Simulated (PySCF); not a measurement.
Gas-phase reaction: CH3 + 5 CH3SiH ⇌ 3 (CH3)2Si + Si2H5

Method: PySCF energies (xtb for GFN2) plus ideal-gas RRHO corrections (1 bar). † marks an energy on the PBE0/def2-TZVP geometry and frequencies; other levels use their own. MP2 freezes the core. Open shells (unrestricted): CH3 (multiplicity 2), Si2H5 (multiplicity 2); the rest are closed-shell singlets. GFN2 has no spin-polarisation term. No R ln 2 is added for the mirror-image form of (CH3)2Si. CH3SiH, (CH3)2Si, Si2H5: computed as isolated molecules; such fragments, hydroxides, amides, oligomers or adducts are transient or little studied in the gas. MP2 isn't extrapolated to the basis-set limit; its ΔH°(298 K) is -535.8 kJ in def2-SVP and -555.9 kJ in def2-TZVPP. The harmonic model lacks anharmonicity and excited electronic states, which grow with temperature; levels with a mode under 35 cm⁻¹ are left out. Internal rotation in CH3SiH, (CH3)2Si, Si2H5 is treated as a harmonic vibration of one conformer, which makes the entropy rough.

ΔH° and ΔS° at 298 K: GFN2-xTB -502 kJ, -273 J/K; HF/def2-TZVP† -445 kJ, -317 J/K; MP2/def2-SVP† -536 kJ, -317 J/K.

### Question
With the heat capacities included, give log10 K (1 bar) at 500, 600, 800, 1200, 2500 K from GFN2-xTB, HF/def2-TZVP†, MP2/def2-SVP†.

### Answer
```tsv
T (K)	GFN2-xTB	HF/def2-TZVP†	MP2/def2-SVP†
500	38.3	30.0	39.4
600	29.6	22.3	30.1
800	18.7	12.7	18.6
1200	8.0	3.2	7.2
2500	-2.6	-6.1	-4.2
```
